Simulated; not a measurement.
## A computed optical spectrum

Method: PBE, independent particles, with spin-orbit coupling, line width 0.1 eV (Gaussian); metals get a typed carrier damping. The response is along the first axis of the cell.

```
E (eV)   Im ε
  0.00   0.00
  0.25   0.00
  0.50   0.00
  0.75   0.00
  1.00   0.00
  1.25   0.00
  1.50   0.00
  1.75   0.00
  2.00   0.00
  2.25   0.00
  2.50   0.00
  2.75   0.00
  3.00   0.00
  3.25   0.00
  3.50   0.00
  3.75   0.00
  4.00   0.00
  4.25   0.67
  4.50   1.86
  4.75   6.32
  5.00  10.44
  5.25   1.92
  5.50   0.89
  5.75   1.62
  6.00   2.25
  6.25   2.74
  6.50   6.51
  6.75   7.74
  7.00   4.27
  7.25   2.69
  7.50   2.24
  7.75   4.00
  8.00   3.60
  8.25   4.32
  8.50   3.75
  8.75   3.17
  9.00   2.46
  9.25   0.79
  9.50   1.16
  9.75   2.45
 10.00   3.91
 10.25   3.24
 10.50   2.42
 10.75   1.96
 11.00   1.67
 11.25   1.24
 11.50   0.77
 11.75   0.39
 12.00   0.69
```

Task: Which of these systems gave the spectrum?
A. PbSe (Fm-3m)
B. RaF2 (Fm-3m)
C. PbF2 (Fm-3m)

Result: C. PbF2 (Fm-3m): least direct gap 4.18 eV, ε∞ = 3.88 along the first axis, strongest peak along the first axis at 4.93 eV. The others: RaF2 (Fm-3m), least direct gap 6.13 eV, ε∞ = 2.61 along the first axis, strongest peak along the first axis at 13.16 eV; PbSe (Fm-3m), least direct gap 0.20 eV, ε∞ = 39.71 along the first axis, strongest peak along the first axis at 2.29 eV.

Wall times in the study that this comes from, which may hold more runs than are used here, on shared hosts:

| run | level | formula | atoms | k-mesh | cutoff | dense mesh | hardware | wall time |
| --- | --- | --- | --- | --- | --- | --- | --- | --- |
| SCF and bands | PBE | PbF2 | 3 | 7×7×7 | 420 eV | – | 4 threads of Intel Xeon Platinum 8259CL at 2.50GHz (Skylake/Cascade Lake) | 1.1 s |
| SCF and optical response | PBE, spin-orbit | PbF2 | 3 | 7×7×7 | 420 eV | 8×8×8 | 4 threads of Intel Xeon Platinum 8259CL at 2.50GHz (Skylake/Cascade Lake) | 35 s |
| SCF and bands | PBE | RaF2 | 3 | 6×6×6 | 540 eV | – | 4 threads of Intel Xeon Platinum 8488C (Sapphire Rapids) | 2.5 s |
| SCF and optical response | PBE, spin-orbit | RaF2 | 3 | 6×6×6 | 540 eV | 8×8×8 | 4 threads of Intel Xeon Platinum 8488C (Sapphire Rapids) | 68 s |
| SCF and bands | PBE | PbSe | 2 | 6×6×6 | 420 eV | – | 4 threads of Intel Xeon Platinum 8259CL at 2.50GHz (Skylake/Cascade Lake) | 6.2 s |
| SCF and optical response | PBE, spin-orbit | PbSe | 2 | 6×6×6 | 420 eV | 8×8×8 | 4 threads of Intel Xeon Platinum 8259CL at 2.50GHz (Skylake/Cascade Lake) | 44 s |

[Logs are printed without paths, hosts, clocks, repeated set-up lines and the standing remarks that a program may print on its own settings, such as how far it seeks lower states.]
